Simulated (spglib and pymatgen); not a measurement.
Space group I4/mmm (No. 139); a = b = 3.3882 Å, c = 8.7553 Å, α = β = γ = 90.00°

```
atom  site  symmetry       x       y       z
----  ----  --------  ------  ------  ------
Mn      2a     4/mmm  0.0000  0.0000  0.0000
Au      4e       4mm  0.0000  0.0000  0.3397
```

In the conventional cell, repeated periodically, the Mn atom at (0.0000, 0.0000, 0.0000) of the first cell is replaced by Sc; no atom relaxes.

### Question
Which space group has the crystal after this change?

### Answer
Tetragonal, point group 4/mmm (order 16, from 16), Pearson symbol tP6. Sites in one of the equivalent settings:

Space group P4/mmm (No. 123); a = 3.388 Å, b = 3.388 Å, c = 8.755 Å, α = 90.00°, β = 90.00°, γ = 90.00°

```tsv
atom	site	symmetry	x	y	z
Sc	1a	4/mmm	0.0000	0.0000	0.0000
Au	2h	4mm	0.5000	0.5000	0.1603
Au	2g	4mm	0.0000	0.0000	0.3397
Mn	1d	4/mmm	0.5000	0.5000	0.5000
```

Structure: Materials Project mp-11252, relaxed with DFT. Worked out with spglib and pymatgen to 0.01 Å.
